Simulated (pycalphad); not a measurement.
CALPHAD calculation (pycalphad, COST 507 light-alloy database (1999)), 1 atm. The database dates from 1999; later assessments differ in places, in temperatures and in the compounds included.

Molar enthalpy of Ce-86.6Al (at.%) in equilibrium (SER reference):

```json
[
 {"T (°C)": "1477", "H (kJ/mol)": "35.39", "phases": "liquid"},
 {"T (°C)": "1397", "H (kJ/mol)": "32.65", "phases": "liquid"},
 {"T (°C)": "1317", "H (kJ/mol)": "29.90", "phases": "liquid"},
 {"T (°C)": "1237", "H (kJ/mol)": "27.13", "phases": "liquid"},
 {"T (°C)": "1197", "H (kJ/mol)": "25.75", "phases": "liquid"},
 {"T (°C)": "1117", "H (kJ/mol)": "19.42", "phases": "liquid + AL11_CEND3H"},
 {"T (°C)": "1037", "H (kJ/mol)": "14.05", "phases": "liquid + AL11_CEND3H"},
 {"T (°C)": "957", "H (kJ/mol)": "9.76", "phases": "liquid + AL11_CEND3L"},
 {"T (°C)": "877", "H (kJ/mol)": "6.24", "phases": "liquid + AL11_CEND3L"},
 {"T (°C)": "797", "H (kJ/mol)": "3.02", "phases": "AL11_CEND3L + liquid"},
 {"T (°C)": "717", "H (kJ/mol)": "-0.02", "phases": "AL11_CEND3L + liquid"},
 {"T (°C)": "637", "H (kJ/mol)": "-2.96", "phases": "AL11_CEND3L + liquid"},
 {"T (°C)": "597", "H (kJ/mol)": "-8.87", "phases": "AL11_CEND3L + fcc"},
 {"T (°C)": "557", "H (kJ/mol)": "-10.16", "phases": "AL11_CEND3L + fcc"},
 {"T (°C)": "477", "H (kJ/mol)": "-12.65", "phases": "AL11_CEND3L + fcc"},
 {"T (°C)": "397", "H (kJ/mol)": "-15.04", "phases": "AL11_CEND3L + fcc"},
 {"T (°C)": "317", "H (kJ/mol)": "-17.36", "phases": "AL11_CEND3L + fcc"},
 {"T (°C)": "237", "H (kJ/mol)": "-19.59", "phases": "AL11_CEND3L + fcc"}
]
```

Cooling from 1197 °C to 597 °C, across the freezing range, releases 34.6 kJ/mol, or 821 J/g. The slope is 35 J/(mol K) in the liquid and 32 J/(mol K) just below the solidus, where it includes any heat of precipitation. Liquidus 1167 °C, solidus 624 °C. Changes were sought between steps of 40 K, so a narrower field can be missed.

Database names, with the compositions (at.%) that they take in these runs: AL11_CEND3H: Al 79 Ce 21; AL11_CEND3L: Al 79 Ce 21.
